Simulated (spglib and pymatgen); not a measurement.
VIr: a form to analyse

```
CELL_PARAMETERS angstrom
      3.51021    -5.62979     0.00000
      3.51021     5.62979     0.00000
      0.00000     0.00000     2.78105
ATOMIC_POSITIONS crystal
  V  0.22289 0.77711 0.50000
  V  0.77711 0.22289 0.50000
  V  0.50000 0.50000 0.50000
  V  0.00000 0.00000 0.50000
  Ir 0.85390 0.59712 0.00000
  Ir 0.14610 0.40288 0.00000
  Ir 0.59712 0.85390 0.00000
  Ir 0.40288 0.14610 0.00000
```

### Question
Give it as an XYZ file.

### Answer

```xyz
8
Lattice="3.5102 -5.6298 0.0000 3.5102 5.6298 0.0000 0.0000 0.0000 2.7811" Properties=species:S:1:pos:R:3 pbc="T T T"
V      3.5102     3.1201     1.3905
V      3.5102    -3.1201     1.3905
V      3.5102     0.0000     1.3905
V      0.0000     0.0000     1.3905
Ir     5.0934    -1.4456     0.0000
Ir     1.9270     1.4456     0.0000
Ir     5.0934     1.4456     0.0000
Ir     1.9270    -1.4456     0.0000
```

Coordinates from mp-1079582 of the Materials Project (computed, not measured). Analysis: spglib and pymatgen, 0.01 Å.
